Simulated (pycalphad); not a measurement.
Computed with pycalphad from the COST 507 light-alloy database (1999), at 1 atm. The data set is of 1999 and partly superseded. Phase fractions are per mole of atoms.

Give the equilibrium state of Mg-1.1Al-8.92Cu (at.%) at 430 K.


```
T = 430.00 K, P = 101325 Pa, N = 1 mol of atoms
G = -17506 J/mol, H = 603 J/mol, S = 42.11 J/(mol K)  (SER reference)
chemical potentials (J/mol): Mg -14700, Al -42633, Cu -42710
phase             fraction      x(Mg)      x(Al)      x(Cu)
HCP_A3              0.7507     1.0000   2.08e-05   9.14e-07
CUMG2               0.1980     0.6667       none     0.3333
LAVES_C15           0.0513     0.3334     0.2141     0.4525
```

Give the equilibrium state of Mg-1.1Al-8.92Cu (at.%) at 790 K.


```
T = 790.00 K, P = 101325 Pa, N = 1 mol of atoms
G = -36237 J/mol, H = 16897 J/mol, S = 67.26 J/(mol K)  (SER reference)
chemical potentials (J/mol): Mg -33179, Al -64059, Cu -63656
phase             fraction      x(Mg)      x(Al)      x(Cu)
LIQUID              0.6603     0.8493     0.0159     0.1349
HCP_A3              0.3397     0.9980     0.0016    0.00041
```

Database names, with the compositions (at.%) that they take in these runs: CUMG2: Mg 67 Cu 33; LAVES_C15: Cu 45-47 Mg 33 Al 19-22. HCP_A3 is hcp. An entry "none" or "no" means that the model of the phase leaves that element out.
